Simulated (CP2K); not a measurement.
A self-consistent single point of the (100) slab of AgCl (cut from a parent of space group no. 225; 4 atoms in the cell) with CP2K.

Method: PBE, GPW, DZVP-MOLOPT-SR-GTH basis, GTH-PBE potentials (GTH_POTENTIALS) (CP2K).

```yaml
crystal:
  lattice:
    - [3.90482, 0.00000, 0.00000]
    - [-3.90482, 3.90482, 0.00000]
    - [0.00000, 0.00000, 16.76120]
  atoms:
    - { symbol: Ag, position: [0.00000, 0.00000, 0.58237] }
    - { symbol: Ag, position: [0.00000, 0.50000, 0.41763] }
    - { symbol: Cl, position: [0.00000, 0.00000, 0.41763] }
    - { symbol: Cl, position: [0.00000, 0.50000, 0.58237] }
```

Reference input (self-consistent single point, DFT PBE, GPW, DZVP-MOLOPT-SR-GTH basis, GTH-PBE potentials (GTH_POTENTIALS)): CUTOFF = 500 Ry; REL_CUTOFF = 50 Ry; SMEAR/METHOD = FERMI_DIRAC; ELECTRONIC_TEMPERATURE = 232.09 K; KPOINTS/SCHEME = MONKHORST-PACK 4 4 1; GAMMA_CENTERED = T; XC_FUNCTIONAL = PBE; Ag/BASIS_SET = DZVP-MOLOPT-SR-GTH-q11; Ag/POTENTIAL = GTH-PBE-q11; Cl/BASIS_SET = DZVP-MOLOPT-SR-GTH-q7; Cl/POTENTIAL = GTH-PBE-q7; METHOD = GPW. This run's input differs from it in these lines:

```diff
@@ -40,4 +40,3 @@
     &KPOINTS
-      SCHEME MONKHORST-PACK 4 4 1
-      GAMMA_CENTERED T
+      SCHEME MONKHORST-PACK 9 9 1
     &END KPOINTS
```

Output (repeated stretches shortened):

```
 SCF WAVEFUNCTION OPTIMIZATION

  Step     Update method      Time    Convergence         Total energy    Change
     1 NoMix/Diag. 0.40E+00      -     2.06205730      -104.0460949948 -1.04E+02
     2 Broy./Diag. 0.40E+00      -     0.04957956      -103.6072264794  4.39E-01
     3 Broy./Diag. 0.40E+00      -     0.04864485      -103.8879816318 -2.81E-01
     4 Broy./Diag. 0.40E+00      -     0.00369063      -104.0421575190 -1.54E-01
     5 Broy./Diag. 0.40E+00      -     0.00240601      -104.0446670634 -2.51E-03
     6 Broy./Diag. 0.40E+00      -     0.00127610      -104.0404846053  4.18E-03
   [... 13 lines left out ...]
    20 Broy./Diag. 0.40E+00      -     0.00000761      -104.0502273040 -2.06E-05
    21 Broy./Diag. 0.40E+00      -     0.00000347      -104.0502354693 -8.17E-06
    22 Broy./Diag. 0.40E+00      -     0.00000124      -104.0502336842  1.79E-06
    23 Broy./Diag. 0.40E+00      -     0.00000029      -104.0502341825 -4.98E-07
  *** SCF run converged in    23 steps ***

  Overlap energy of the core charge distribution:               0.00000000001587
  Self energy of the core charge distribution:               -187.19409631276434
  Core Hamiltonian energy:                                     56.61710284802243
  Hartree energy:                                              44.01264942153514
  Exchange-correlation energy:                                -17.48589013934562
  Electronic entropic energy:                                  -0.00000000000001
  Fermi energy:                                                -0.06041510895287

  Total energy:                                              -104.05023418253656
  Total energy (extrapolated to T->0):                       -104.05023418253656

                     Mulliken Population Analysis

   [... lines left out ...]

 STRESS| Analytical stress tensor [bar]
 STRESS|                        x                   y                   z
 STRESS|      x       -2.21182026066E+03  -1.76850428378E-01   4.77944889334E-06
 STRESS|      y       -1.76850428378E-01  -2.21207873741E+03  -4.78065560057E-06
 STRESS|      z        4.77944889334E-06  -4.78065560057E-06   5.24603248641E+03
 STRESS| 1/3 Trace                                             2.74044496111E+02
```

The run converged in 23 iterations. Against the reference run the free energy goes down by 3.4 meV/atom, the largest force hardly changes (0.303 to 0.309 eV/Å) and the gap on the mesh goes from 1.205 to 1.241 eV.

The starting cell has typed, rounded lattice constants, without a prior relaxation at this level. The slab is cut from that crystal, and its faces are unrelaxed. Its lattice was rescaled by up to half a per cent. Spin polarisation is off, though cut faces can carry moments; a gap of a slab can lie between surface states. Values carry the incompleteness of an atom-centred basis.

Cost on one core of a shared machine: roughly 70 s.
